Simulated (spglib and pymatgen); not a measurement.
In2Si(AgSe3)2 structure problem

This cell was written in a non-standard basis with a shifted origin.

```yaml
crystal:
  lattice:
    - [-12.95084, 0.00000, 0.00000]
    - [2.18420, 3.79865, 12.09186]
    - [6.47542, 3.79865, 0.00000]
  atoms:
    - { symbol: Ag, position: [0.58723, 0.79599, 0.59286] }
    - { symbol: Ag, position: [0.40153, 0.63349, 0.98096] }
    - { symbol: Ag, position: [0.99503, 0.29599, 0.90846] }
    - { symbol: Ag, position: [0.58373, 0.13349, 0.84536] }
    - { symbol: In, position: [0.06813, 0.94199, 0.04106] }
    - { symbol: In, position: [0.21583, 0.13949, 0.77496] }
    - { symbol: In, position: [0.09803, 0.63949, 0.03936] }
    - { symbol: In, position: [0.88173, 0.44199, 0.16826] }
    - { symbol: Se, position: [0.30403, 0.93529, 0.87476] }
    - { symbol: Se, position: [0.56123, 0.19509, 0.13356] }
    - { symbol: Se, position: [0.29063, 0.43529, 0.34796] }
    - { symbol: Se, position: [0.74463, 0.46629, 0.28536] }
    - { symbol: Se, position: [0.78963, 0.96629, 0.87536] }
    - { symbol: Se, position: [0.33893, 0.75419, 0.51706] }
    - { symbol: Se, position: [0.74533, 0.62749, 0.69356] }
    - { symbol: Se, position: [0.79103, 0.93059, 0.37466] }
    - { symbol: Se, position: [0.02923, 0.69509, 0.56956] }
    - { symbol: Se, position: [0.86433, 0.25419, 0.06786] }
    - { symbol: Se, position: [0.28243, 0.43059, 0.85746] }
    - { symbol: Se, position: [0.22093, 0.12749, 0.14476] }
    - { symbol: Si, position: [0.45723, 0.38279, 0.88266] }
    - { symbol: Si, position: [0.98843, 0.88279, 0.44506] }
```

**Question.** Determine the space group and list the independent atoms.

**Answer.** Monoclinic, point group m, Pearson symbol mS44; the primitive cell holds 22 atoms. Sites, in one of the equivalent choices of origin:

Space group Cc (No. 9); a = 12.9508 Å, b = 7.5973 Å, c = 12.8307 Å, α = γ = 90.00°, β = 109.54°

```json
[
 {"atom": "In", "site": "4a", "symmetry": "1", "x": "0.4162", "y": "0.0932", "z": "0.5611"},
 {"atom": "In", "site": "4a", "symmetry": "1", "x": "0.2342", "y": "0.0589", "z": "0.7586"},
 {"atom": "Si", "site": "4a", "symmetry": "1", "x": "0.1683", "y": "0.2344", "z": "0.0019"},
 {"atom": "Ag", "site": "4a", "symmetry": "1", "x": "0.1000", "y": "0.2961", "z": "0.4151"},
 {"atom": "Ag", "site": "4a", "symmetry": "1", "x": "0.3985", "y": "0.4089", "z": "0.2526"},
 {"atom": "Se", "site": "4a", "symmetry": "1", "x": "0.3544", "y": "0.2457", "z": "0.0497"},
 {"atom": "Se", "site": "4a", "symmetry": "1", "x": "0.0938", "y": "0.0067", "z": "0.5544"},
 {"atom": "Se", "site": "4a", "symmetry": "1", "x": "0.4080", "y": "0.2378", "z": "0.7466"},
 {"atom": "Se", "site": "4a", "symmetry": "1", "x": "0.2895", "y": "0.2373", "z": "0.3733"},
 {"atom": "Se", "site": "4a", "symmetry": "1", "x": "0.0959", "y": "0.7340", "z": "0.3142"},
 {"atom": "Se", "site": "4a", "symmetry": "1", "x": "0.1240", "y": "0.4775", "z": "0.0854"}
]
```

Coordinates from mp-640614 of the Materials Project (computed, not measured). Analysis: spglib and pymatgen, 0.01 Å.
